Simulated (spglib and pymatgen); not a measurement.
Space group R-3m, hexagonal axes (No. 166); a = b = 5.2763 Å, c = 13.7090 Å, α = β = 90.00°, γ = 120.00°

```json
[
 {"atom": "In", "site": "3b", "symmetry": "-3m", "x": "0.0000", "y": "0.0000", "z": "0.5000"},
 {"atom": "In", "site": "3a", "symmetry": "-3m", "x": "0.0000", "y": "0.0000", "z": "0.0000"},
 {"atom": "Co", "site": "9d", "symmetry": ".2/m", "x": "0.5000", "y": "0.5000", "z": "0.5000"},
 {"atom": "S", "site": "6c", "symmetry": "3m", "x": "0.0000", "y": "0.0000", "z": "0.2777"}
]
```

Q: Decompose the zone-centre vibrations into irreducible representations and say which are IR or Raman active.

A: Point group -3m, 7 atoms in the primitive cell, 21 modes. Γ = A1g + Eg + A1u + 5A2u + 6Eu. Acoustic: A2u + Eu. IR active: 4A2u + 5Eu. Raman active: A1g + Eg. Silent: A1u. (Labels as in phonopy's character tables, standard setting.)

The structure is the DFT-relaxed one (GGA, GGA+U or r2SCAN) of Materials Project entry mp-19804. By spglib and pymatgen, symprec 0.01 Å.
